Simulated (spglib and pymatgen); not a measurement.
Space group P6₃/mmc (No. 194); a = b = 6.698 Å, c = 4.996 Å, α = β = 90.00°, γ = 120.00°

```tsv
atom	site	symmetry	x	y	z
Sm	2d	-6m2	0.6667	0.3333	0.2500
Hg	6h	mm2	0.1636	0.3273	0.2500
```

In the conventional cell, repeated periodically, the Hg atom at (0.1636, 0.3273, 0.2500) of the first cell is removed; no atom relaxes.

Task: What space group results, and how do the sites split?

Result: Orthorhombic, point group mm2 (order 4, from 24), Pearson symbol oS14. Geometry alone; nothing is said of energy. Sites in one of the equivalent settings:

Space group Amm2 (No. 38); a = 4.9961 Å, b = 6.6980 Å, c = 11.6012 Å, α = β = γ = 90.00°

| atom | site | symmetry | x | y | z |
|---|---|---|---|---|---|
| Sm | 2b | mm2 | 0.5000 | 0.5000 | 0.8333 |
| Sm | 2a | mm2 | 0.0000 | 0.0000 | 0.6667 |
| Hg | 2b | mm2 | 0.5000 | 0.5000 | 0.3364 |
| Hg | 4e | m.. | 0.5000 | 0.2455 | 0.0818 |
| Hg | 4d | m.. | 0.0000 | 0.2545 | 0.4182 |

Coordinates from mp-867879 of the Materials Project (computed, not measured). (spglib and pymatgen; tolerance 0.01 Å.)
